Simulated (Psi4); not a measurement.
Level of theory: SAPT0/jun-cc-pVDZ, frozen core (Psi4).

Psi4 input:

```
molecule {
0 1
Mg -0.00001527 0.00014217 0.00019297
F -0.21332212 1.38065871 -1.05422152
F 0.21333739 -1.38080088 1.05402855
--
0 1
N -0.11899555 1.29411038 1.70244892
H -0.91009932 1.07764084 2.29798103
H -0.22553624 2.25443647 1.39620362
H 0.71347779 1.25175504 2.27912776
units angstrom
symmetry c1
no_reorient
no_com
}
set basis jun-cc-pvdz
set scf_type df
set freeze_core true
energy('sapt0')
```

Part of the output:

```
    SAPT Results
  --------------------------------------------------------------------------------------------------------
    Electrostatics                -76.04071088 [mEh]     -47.71626647 [kcal/mol]    -199.64485891 [kJ/mol]
      Elst10,r                    -76.04071088 [mEh]     -47.71626647 [kcal/mol]    -199.64485891 [kJ/mol]

    Exchange                       57.57603149 [mEh]      36.12950522 [kcal/mol]     151.16584985 [kJ/mol]
      Exch10                       57.57603149 [mEh]      36.12950522 [kcal/mol]     151.16584985 [kJ/mol]
      Exch10(S^2)                  56.35041639 [mEh]      35.36042014 [kcal/mol]     147.94799786 [kJ/mol]

    Induction                     -15.10940313 [mEh]      -9.48129361 [kcal/mol]     -39.66973245 [kJ/mol]
      Ind20,r                     -88.30088495 [mEh]     -55.40964185 [kcal/mol]    -231.83394149 [kJ/mol]
      Exch-Ind20,r                 68.61977431 [mEh]      43.05955847 [kcal/mol]     180.16119262 [kJ/mol]
      delta HF,r (2)                4.57170751 [mEh]       2.86878977 [kcal/mol]      12.00301642 [kJ/mol]

    Dispersion                     -3.60280648 [mEh]      -2.26079520 [kcal/mol]      -9.45916711 [kJ/mol]
      Disp20                       -5.17329313 [mEh]      -3.24629045 [kcal/mol]     -13.58247923 [kJ/mol]
      Exch-Disp20                   1.57048665 [mEh]       0.98549525 [kcal/mol]       4.12331212 [kJ/mol]
      Disp20 (SS)                  -2.58664656 [mEh]      -1.62314522 [kcal/mol]      -6.79123961 [kJ/mol]
      Disp20 (OS)                  -2.58664656 [mEh]      -1.62314522 [kcal/mol]      -6.79123961 [kJ/mol]
      Exch-Disp20 (SS)              0.89783979 [mEh]       0.56340298 [kcal/mol]       2.35727806 [kJ/mol]
      Exch-Disp20 (OS)              0.67264685 [mEh]       0.42209227 [kcal/mol]       1.76603407 [kJ/mol]

  Total HF                        -33.57408252 [mEh]     -21.06805485 [kcal/mol]     -88.14874151 [kJ/mol]
  Total SAPT0                     -37.17688900 [mEh]     -23.32885005 [kcal/mol]     -97.60790862 [kJ/mol]
```
